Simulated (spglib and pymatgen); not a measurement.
CaZnPd: a form to analyse

Space group Pnma (No. 62); a = 7.142 Å, b = 4.350 Å, c = 7.735 Å, α = β = γ = 90.00°

```json
[
 {"atom": "Ca", "site": "4c", "symmetry": ".m.", "x": "0.0113", "y": "0.2500", "z": "0.6923"},
 {"atom": "Zn", "site": "4c", "symmetry": ".m.", "x": "0.1670", "y": "0.2500", "z": "0.0782"},
 {"atom": "Pd", "site": "4c", "symmetry": ".m.", "x": "0.2942", "y": "0.2500", "z": "0.3978"}
]
```

Q: List the spots of the zero-order Laue zone for the beam along [101].

A: one of each Friedel pair, out to 0.80 1/Å (kinematic intensities, thin crystal, no double diffraction; above 0.5 % of the strongest):

```json
[
 {"hkl": "1 0 -1", "g (1/Å)": "0.191", "d (Å)": "5.247", "I (%)": "1.6"},
 {"hkl": "1 1 -1", "g (1/Å)": "0.299", "d (Å)": "3.349", "I (%)": "2.2"},
 {"hkl": "1 -1 -1", "g (1/Å)": "0.299", "d (Å)": "3.349", "I (%)": "2.2"},
 {"hkl": "2 0 -2", "g (1/Å)": "0.381", "d (Å)": "2.624", "I (%)": "21"},
 {"hkl": "020", "g (1/Å)": "0.460", "d (Å)": "2.175", "I (%)": "100"},
 {"hkl": "1 2 -1", "g (1/Å)": "0.498", "d (Å)": "2.009", "I (%)": "1.5"},
 {"hkl": "1 -2 -1", "g (1/Å)": "0.498", "d (Å)": "2.009", "I (%)": "1.5"},
 {"hkl": "3 0 -3", "g (1/Å)": "0.572", "d (Å)": "1.749", "I (%)": "6.8"},
 {"hkl": "2 2 -2", "g (1/Å)": "0.597", "d (Å)": "1.675", "I (%)": "9.1"},
 {"hkl": "2 -2 -2", "g (1/Å)": "0.597", "d (Å)": "1.675", "I (%)": "9.1"},
 {"hkl": "1 3 -1", "g (1/Å)": "0.715", "d (Å)": "1.398", "I (%)": "0.7"},
 {"hkl": "1 -3 -1", "g (1/Å)": "0.715", "d (Å)": "1.398", "I (%)": "0.7"},
 {"hkl": "3 2 -3", "g (1/Å)": "0.734", "d (Å)": "1.363", "I (%)": "3.8"},
 {"hkl": "3 -2 -3", "g (1/Å)": "0.734", "d (Å)": "1.363", "I (%)": "3.8"},
 {"hkl": "4 1 -4", "g (1/Å)": "0.796", "d (Å)": "1.256", "I (%)": "1.9"},
 {"hkl": "4 -1 -4", "g (1/Å)": "0.796", "d (Å)": "1.256", "I (%)": "1.9"}
]
```

The structure is the DFT-relaxed one (GGA, GGA+U or r2SCAN) of Materials Project entry mp-1213948. Worked out with spglib and pymatgen to 0.01 Å.
